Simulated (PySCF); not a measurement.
SMILES CO/C=C\c1cccs1 (C₇H₈OS), singlet, GFN2-xTB optimised geometry.

```
17

C     -3.43    -0.55     0.00
O     -2.03    -0.49    -0.01
C     -1.38    -1.68     0.00
C     -0.04    -1.75     0.00
C      0.83    -0.61     0.00
C      2.20    -0.61     0.00
C      2.76     0.68     0.00
C      1.81     1.66     0.00
S      0.21     1.01     0.00
H     -3.78     0.48    -0.03
H     -3.82    -1.09    -0.87
H     -3.80    -1.03     0.92
H     -1.99    -2.57     0.00
H      0.43    -2.72     0.00
H      2.79    -1.51     0.00
H      3.82     0.88     0.00
H      1.95     2.72     0.00
```

Density from PBE0/def2-SVP in PySCF 2.14.0 at that geometry.

Minimum of the electron density along straight lines between bonded atoms, close to the bond critical point (lines longer than 1.1 times the sum of covalent radii, or with two minima, are not listed):

```
bond    length / Å  ρ at the minimum / e bohr⁻³  ∇²ρ there / e bohr⁻⁵  position (fraction from the first atom)
------  ----------  ---------------------------  --------------------  ---------------------------------------
C1–O2        1.405                        0.255                   [?]                                     0.34
O2–C3        1.355                        0.286                 -0.18                                     0.67
C3–C4        1.339                        0.337                 -0.89                                     0.52
C4–C5        1.433                        0.283                 -0.69                                     0.49
C5–C6        1.371                        0.317                 -0.79                                     0.51
C6–C7        1.407                        0.298                   [?]                                     0.50
C7–C8        1.359                        0.322                 -0.81                                     0.49
C5–S9        1.738                        0.210                   [?]                                     0.47
C8–S9        1.720                        0.217                 -0.49                                     0.47
C1–H10       1.088                        0.285                 -1.11                                     0.64
C1–H11       1.095                        0.280                 -1.05                                     0.63
C1–H12       1.095                        0.280                 -1.05                                     0.63
C3–H13       1.084                        0.285                 -1.10                                     0.64
C4–H14       1.079                        0.281                 -1.06                                     0.63
C6–H15       1.076                        0.283                 -1.07                                     0.63
C7–H16       1.076                        0.283                 -1.08                                     0.63
C8–H17       1.072                        0.285                 -1.11                                     0.64
```

Fill in the missing entries.


- C1–O2, ∇²ρ there / e bohr⁻⁵: -0.30
- C6–C7, ∇²ρ there / e bohr⁻⁵: -0.74
- C5–S9, ∇²ρ there / e bohr⁻⁵: -0.44
